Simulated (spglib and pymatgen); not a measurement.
```cif
data_Ag20Li32
_chemical_formula_sum 'Li32 Ag20'
_space_group_name_H-M_alt 'I-43m'
_space_group_IT_number 217
_space_group_name_Hall 'I -4 2 3'
_cell_length_a 9.47268
_cell_length_b 9.47268
_cell_length_c 9.47268
_cell_angle_alpha 90.000
_cell_angle_beta 90.000
_cell_angle_gamma 90.000
loop_
_atom_site_label
_atom_site_type_symbol
_atom_site_symmetry_multiplicity
_atom_site_Wyckoff_symbol
_atom_site_fract_x
_atom_site_fract_y
_atom_site_fract_z
_atom_site_occupancy
Li1 Li 24 g 0.18565 0.18565 0.46726 1
Li2 Li 8 c 0.38567 0.38567 0.38567 1
Ag1 Ag 8 c 0.17189 0.17189 0.17189 1
Ag2 Ag 12 e 0.00000 0.00000 0.35414 1
```

Problem. Which lines does a powder of this crystal give with Cu Kα radiation (λ = 1.54184 Å)?

Solution. Simulated powder pattern, Cu Kα, λ = 1.54184 Å (kinematic, ideal powder, no thermal factors, no anomalous dispersion; the 30 strongest lines at most, above 1 %, up to 2θ = 90°):

```json
[
 {"2θ (°)": "13.22", "d (Å)": "6.698", "I/Imax (%)": "1.9", "hkl": "(110)"},
 {"2θ (°)": "18.74", "d (Å)": "4.736", "I/Imax (%)": "3.2", "hkl": "(200)"},
 {"2θ (°)": "23.00", "d (Å)": "3.867", "I/Imax (%)": "93", "hkl": "(211)"},
 {"2θ (°)": "26.62", "d (Å)": "3.349", "I/Imax (%)": "8.0", "hkl": "(220)"},
 {"2θ (°)": "29.83", "d (Å)": "2.996", "I/Imax (%)": "1.5", "hkl": "(310)"},
 {"2θ (°)": "32.75", "d (Å)": "2.735", "I/Imax (%)": "5.9", "hkl": "(222)"},
 {"2θ (°)": "35.46", "d (Å)": "2.532", "I/Imax (%)": "3.9", "hkl": "(321)"},
 {"2θ (°)": "40.40", "d (Å)": "2.233", "I/Imax (%)": "100", "hkl": "(330)+(411)"},
 {"2θ (°)": "46.99", "d (Å)": "1.934", "I/Imax (%)": "13", "hkl": "(422)"},
 {"2θ (°)": "49.04", "d (Å)": "1.858", "I/Imax (%)": "2.9", "hkl": "(510)+(431)"},
 {"2θ (°)": "52.94", "d (Å)": "1.729", "I/Imax (%)": "8.8", "hkl": "(521)"},
 {"2θ (°)": "56.66", "d (Å)": "1.625", "I/Imax (%)": "1.0", "hkl": "(530)+(433)"},
 {"2θ (°)": "58.46", "d (Å)": "1.579", "I/Imax (%)": "20", "hkl": "(442)+(600)"},
 {"2θ (°)": "60.22", "d (Å)": "1.537", "I/Imax (%)": "6.1", "hkl": "(532)+(611)"},
 {"2θ (°)": "63.66", "d (Å)": "1.462", "I/Imax (%)": "8.8", "hkl": "(541)"},
 {"2θ (°)": "68.64", "d (Å)": "1.367", "I/Imax (%)": "3.4", "hkl": "(444)"},
 {"2θ (°)": "70.26", "d (Å)": "1.340", "I/Imax (%)": "2.7", "hkl": "(550)+(543)"},
 {"2θ (°)": "73.46", "d (Å)": "1.289", "I/Imax (%)": "27", "hkl": "(633)+(721)"},
 {"2θ (°)": "82.78", "d (Å)": "1.166", "I/Imax (%)": "13", "hkl": "(741)+(554)"},
 {"2θ (°)": "84.30", "d (Å)": "1.149", "I/Imax (%)": "2.6", "hkl": "(820)+(644)"},
 {"2θ (°)": "87.35", "d (Å)": "1.116", "I/Imax (%)": "5.5", "hkl": "(660)+(822)"},
 {"2θ (°)": "88.87", "d (Å)": "1.101", "I/Imax (%)": "2.5", "hkl": "(831)+(743)"}
]
```

Coordinates from mp-1211140 of the Materials Project (computed, not measured). (spglib and pymatgen; tolerance 0.01 Å.)
